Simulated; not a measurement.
Bond stretch in OH, doublet.

- CASSCF(7,5)/aug-cc-pVDZ

The active space was taken from AVAS on the full valence shells. The lowest solution found at each distance is kept, so the active orbitals can change their character along the curve. Natural occupation numbers of the active orbitals:

| R / Å | occupations |
|---|---|
| 0.70 | 2.00 2.00 1.99 1.00 0.01 |
| 0.76 | 2.00 2.00 1.99 1.00 0.01 |
| 0.81 | 2.00 2.00 1.99 1.00 0.01 |
| 0.84 | 2.00 2.00 1.99 1.00 0.01 |
| 0.88 | 2.00 2.00 1.98 1.00 0.02 |
| 0.92 | 2.00 2.00 1.98 1.00 0.02 |
| 0.95 | 2.00 2.00 1.98 1.00 0.02 |
| 0.98 | 2.00 2.00 1.98 1.00 0.03 |
| 1.01 | 2.00 2.00 1.97 1.00 0.03 |
| 1.04 | 2.00 2.00 1.97 1.00 0.03 |
| 1.10 | 2.00 2.00 1.96 1.00 0.04 |
| 1.15 | 2.00 2.00 1.95 1.00 0.05 |
| 1.21 | 2.00 2.00 1.94 1.00 0.06 |
| 1.31 | 2.00 2.00 1.91 1.00 0.09 |
| 1.42 | 2.00 2.00 1.87 1.00 0.13 |
| 1.56 | 2.00 2.00 1.80 1.00 0.20 |
| 1.71 | 2.00 2.00 1.70 1.00 0.30 |
| 1.89 | 2.00 2.00 1.56 1.00 0.44 |
| 2.15 | 2.00 2.00 1.38 1.00 0.62 |
| 2.40 | 2.00 2.00 1.25 1.00 0.75 |
| 2.79 | 2.00 2.00 1.13 1.00 0.87 |
| 3.31 | 2.00 2.00 1.05 1.00 0.95 |
